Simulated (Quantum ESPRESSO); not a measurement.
**Quadrupole interaction in K₂TlInCl₆**

```yaml
crystal:
  lattice:
    - [0.00000, 5.56661, 5.56661]
    - [5.56661, 0.00000, 5.56661]
    - [5.56661, 5.56661, 0.00000]
  atoms:
    - { symbol: K, position: [0.75000, 0.75000, 0.75000] }
    - { symbol: K, position: [0.25000, 0.25000, 0.25000] }
    - { symbol: Tl, position: [0.50000, 0.50000, 0.50000] }
    - { symbol: In, position: [0.00000, 0.00000, 0.00000] }
    - { symbol: Cl, position: [0.77145, 0.22855, 0.22855] }
    - { symbol: Cl, position: [0.22855, 0.77145, 0.77145] }
    - { symbol: Cl, position: [0.22855, 0.77145, 0.22855] }
    - { symbol: Cl, position: [0.77145, 0.22855, 0.77145] }
    - { symbol: Cl, position: [0.22855, 0.22855, 0.77145] }
    - { symbol: Cl, position: [0.77145, 0.77145, 0.22855] }
```
The cell comes from the Materials Project (a computed structure). It is K2TlInCl6 in Fm-3m; whether this form has been observed was not checked. Stability against distortions was not tested.

Computed: field gradients by PBE PAW (JTH datasets; density from pw.x of a modified build of Quantum ESPRESSO, gradients reconstructed from it by a script), 25 Ha, k-mesh 4×4×4 through Γ.

| site | site symmetry | Vzz (a.u.) | η_Q | ∣C_Q∣ (MHz) |
|---|---|---|---|---|
| K (atoms 1, 2) | -43m | 0 | – | 0 (³⁹K) |
| Tl (atom 3) | m-3m | 0 | – | – |
| In (atom 4) | m-3m | 0 | – | 0 (¹¹⁵In) |
| Cl (atoms 5, 6, 7, 8, 9, 10) | 4mm | 1.277 | 0.00 | 24.5 (³⁵Cl) |

Quadrupole moments taken as inputs (sizes, barn, from the tables of PySCF and pymatgen): ³⁹K 0.0585, ¹¹⁵In 0.77, ³⁵Cl 0.0817.

Convention: |Vzz| is the largest principal value, η_Q = (Vxx − Vyy)/Vzz, |C_Q| = |eQVzz/h|. Cores are frozen. Against all-electron runs on small test molecules, this scheme's |Vzz| missed by −3 to −9 % on Cl.
